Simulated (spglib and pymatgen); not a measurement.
## HfGaPd: a form to analyse

```cif
data_Ga6Hf6Pd6
_chemical_formula_sum 'Hf6 Ga6 Pd6'
_space_group_name_H-M_alt 'P-62c'
_space_group_IT_number 190
_space_group_name_Hall 'P -6c -2c'
_cell_length_a 7.14460
_cell_length_b 7.14460
_cell_length_c 6.90864
_cell_angle_alpha 90.000
_cell_angle_beta 90.000
_cell_angle_gamma 120.000
loop_
_atom_site_label
_atom_site_type_symbol
_atom_site_symmetry_multiplicity
_atom_site_Wyckoff_symbol
_atom_site_fract_x
_atom_site_fract_y
_atom_site_fract_z
_atom_site_occupancy
Hf1 Hf 6 h 0.40921 0.02172 0.25000 1
Ga1 Ga 6 g 0.26909 0.26909 0.00000 1
Pd1 Pd 4 f 0.33333 0.66667 0.03222 1
Pd2 Pd 2 b 0.00000 0.00000 0.25000 1
```

Question: Compute the powder pattern for Cu Kα1 radiation (λ = 1.54056 Å).

Answer: Simulated powder pattern, Cu Kα1, λ = 1.54056 Å (kinematic, ideal powder, no thermal factors, no anomalous dispersion; the 30 strongest lines at most, above 1 %, up to 2θ = 90°):

| 2θ (°) | I/Imax (%) | hkl |
|---|---|---|
| 14.30 | 3.4 | (1 0 -1 0) |
| 24.90 | 17 | (1 1 -2 0) |
| 25.77 | 5.3 | (0002) |
| 28.83 | 11 | (2 0 -2 0) |
| 36.14 | 100 | (1 1 -2 2) |
| 38.46 | 32 | (2 1 -3 0) |
| 39.05 | 71 | (2 0 -2 2) |
| 40.70 | 8.1 | (2 1 -3 1) |
| 41.82 | 4.4 | (1 0 -1 3) |
| 43.86 | 45 | (3 0 -3 0) |
| 46.88 | 19 | (2 1 -3 2) |
| 51.09 | 3.1 | (2 2 -4 0) |
| 52.97 | 16 | (0004) |
| 53.34 | 16 | (3 1 -4 0) |
| 58.09 | 6.3 | (2 2 -4 2) |
| 59.39 | 3.8 | (1 1 -2 4) |
| 60.16 | 15 | (3 1 -4 2) |
| 61.43 | 3.7 | (2 0 -2 4) |
| 65.73 | 3.2 | (3 2 -5 0) |
| 67.34 | 12 | (2 1 -3 4) |
| 71.14 | 17 | (3 0 -3 4) |
| 71.84 | 26 | (3 2 -5 2) |
| 76.99 | 3.7 | (5 0 -5 0) |
| 78.51 | 10.0 | (3 1 -4 4) |
| 80.71 | 3.3 | (2 1 -3 5) |
| 82.41 | 6.6 | (4 2 -6 0) |
| 82.78 | 13 | (5 0 -5 2) |
| 88.13 | 3.7 | (4 2 -6 2) |
| 89.24 | 3.6 | (3 2 -5 4) |
| 89.31 | 7.1 | (1 1 -2 6) |

The structure is the DFT-relaxed one (GGA, GGA+U or r2SCAN) of Materials Project entry mp-20381. (spglib and pymatgen; tolerance 0.01 Å.)
